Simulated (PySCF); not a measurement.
**Computed properties of C4H14AlN, SMILES CC[N](C)(C)->[AlH3]**

C₄H₁₄AlN, SMILES CC[N](C)(C)->[AlH3] (connectivity only; charge and spin as stated), neutral, multiplicity 1. Geometry: B3LYP-D3(BJ)/def2-SVP. The isomer is the one that the SMILES or the coordinates give; other isomers of the formula were not compared. One conformer was computed; it need not be the lowest. All values are computed for the isolated molecule unless a solvent is named; none is compared with measurement here.

**Structure.** All 54 harmonic modes at B3LYP-D3(BJ)/def2-SVP (PySCF) are real, so it is a minimum.

**Vibrations.** The strongest infrared lines (harmonic, unscaled, degenerate partners summed) lie at 769 cm⁻¹ (480 km/mol, H 74 %, C 17 %), 1844 cm⁻¹ (296 km/mol, H 95 %), 1848 cm⁻¹ (274 km/mol, H 96 %). The softest mode is at 72 cm⁻¹ and the zero-point energy is 108.0 kcal/mol.

**Electronic structure.** r2SCAN/def2-TZVP (PySCF) places the frontier levels at -6.34 and 0.19 eV, a gap of 6.53 eV, and gives a dipole moment of 5.20 D.

**Excitations.** TDA-ωB97X/def2-SVPD (PySCF) has S1 at 7.10 eV (175 nm, f = 0.005, weak); the most intense of the 6 singlets computed lies at 7.84 eV (f = 0.17). T1 (TDA) is at 6.72 eV, 0.38 eV under S1. No vertical singlet excitation falls in the visible range (under 3.1 eV).

**NMR.** GIAO shifts at PBE0/pcSseg-1 (PySCF) (non-relativistic, atoms alike by connectivity averaged): ¹³C from 15.6 to 60.4 ppm against TMS; ¹H from 1.7 to 4.2 ppm against TMS.
